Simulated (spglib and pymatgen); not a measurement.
An unreduced description of a crystal follows.

```
CELL_PARAMETERS angstrom
      0.00000    -6.85247     0.00000
     -5.35809    -3.42624     0.00000
     -1.66388     3.42624    -6.61506
ATOMIC_POSITIONS crystal
  F  0.79283 0.15152 0.20879
  F  0.87213 0.94622 0.55609
  F  0.26613 0.94622 0.55609
  F  0.28393 0.31542 0.90629
  F  0.24713 0.68462 0.25649
  F  0.85313 0.68462 0.25649
  F  0.32643 0.47932 0.60379
  F  0.83533 0.31542 0.90629
  Ga 0.55963 0.31542 0.90629
  Ga 0.05963 0.81542 0.40629
  H  0.27793 0.80542 0.83289
  H  0.85493 0.49122 0.67269
  H  0.09143 0.34752 0.24279
  H  0.33223 0.34752 0.24279
  H  0.26433 0.13962 0.13989
  H  0.70763 0.53072 0.41759
  H  0.41163 0.10012 0.39499
  H  0.80023 0.93372 0.76279
  H  0.55723 0.93372 0.76279
  H  0.78703 0.28332 0.56979
  H  0.84133 0.82542 0.97969
  H  0.56203 0.69712 0.04979
  H  0.02783 0.28332 0.56979
  H  0.31903 0.69712 0.04979
  N  0.70623 0.96032 0.84439
  N  0.84053 0.40282 0.55549
  N  0.27873 0.22802 0.25709
  N  0.41303 0.67052 0.96819
```

**Question.** Find the space group, the conventional cell and the occupied Wyckoff positions.

**Answer.** Monoclinic, point group 2/m, Pearson symbol mS56; the primitive cell holds 28 atoms. Sites, in one of the equivalent choices of origin:

Space group C2/m (No. 12); a = 10.716 Å, b = 6.852 Å, c = 7.577 Å, α = γ = 90.00°, β = 119.18°

```json
[
 {"atom": "Ga", "site": "2a", "symmetry": "2/m", "x": "0.0000", "y": "0.0000", "z": "0.0000"},
 {"atom": "Ga", "site": "2c", "symmetry": "2/m", "x": "0.5000", "y": "0.5000", "z": "0.5000"},
 {"atom": "H", "site": "4i", "symmetry": "m", "x": "0.2917", "y": "0.5000", "z": "0.0734"},
 {"atom": "H", "site": "4i", "symmetry": "m", "x": "0.0289", "y": "0.5000", "z": "0.2336"},
 {"atom": "H", "site": "8j", "symmetry": "1", "x": "0.1843", "y": "0.3796", "z": "0.3365"},
 {"atom": "H", "site": "8j", "symmetry": "1", "x": "0.2626", "y": "0.1215", "z": "0.1435"},
 {"atom": "H", "site": "4i", "symmetry": "m", "x": "0.3633", "y": "0.0000", "z": "0.5113"},
 {"atom": "N", "site": "4i", "symmetry": "m", "x": "0.2085", "y": "0.0000", "z": "0.0619"},
 {"atom": "N", "site": "4i", "symmetry": "m", "x": "0.1317", "y": "0.5000", "z": "0.3508"},
 {"atom": "F", "site": "4g", "symmetry": "2", "x": "0.0000", "y": "0.2757", "z": "0.0000"},
 {"atom": "F", "site": "4i", "symmetry": "m", "x": "0.0693", "y": "0.0000", "z": "0.3025"},
 {"atom": "F", "site": "8j", "symmetry": "1", "x": "0.1403", "y": "0.1970", "z": "0.6498"}
]
```

The structure is the DFT-relaxed one (GGA, GGA+U or r2SCAN) of Materials Project entry mp-760697. Analysis: spglib and pymatgen, 0.01 Å.
